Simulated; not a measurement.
# What each level gives and costs: BiN (P1, 4 atoms in the cell)

```yaml
crystal:
  lattice:
    - [3.69428, 0.00000, 0.00000]
    - [0.00000, 5.43684, 0.00000]
    - [-0.35363, 0.00000, 3.72550]
  atoms:
    - { symbol: Bi, position: [0.72807, 0.03039, 0.28637] }
    - { symbol: Bi, position: [0.26977, 0.53739, 0.71728] }
    - { symbol: N, position: [0.67472, 0.46571, 0.31304] }
    - { symbol: N, position: [0.32744, 0.95276, 0.68330] }
```

Program: an electronic-structure code, default PAW files made with PBE; each row names its functional.

Base settings: basis.ecutwfc = 420 eV; kpoints.mp_grid.grid = 4 3 4; hamiltonian.xc = hse06; hamiltonian.pseudopotentials = {kind: paw} (the program's default PAW files); scf.occupations.method = fixed.

Differences are taken from HSE06, a reference of convenience: it is no measurement, and no ranking of the functionals follows.

Core times come from one kind of shared machine and are given to one figure; runs under 30 s give none.

The starting cell comes from a database of computed structures (which also holds hypothetical and non-ambient phases and stackings), without a prior relaxation at this level. Its atoms were displaced at random from the sites of space group no. 4. Spin-orbit coupling is off. In the base run, with a pressure of about -4 GPa the cell is away from its equilibrium volume at this level. Another mesh or the band path of this cell gives a smaller gap, so this value is not converged in the mesh.

```
level   gap on the mesh less reference (eV)  largest difference in the force on any atom (eV/Å)  core time / reference (rough)
------  -----------------------------------  --------------------------------------------------  -----------------------------
PBEsol                               -0.355                                               0.336                              –
PBE0                                  0.611                                               0.030                            0.9
HSE06                                 0.000                                               0.000                              1
```

Keys are those of the program.
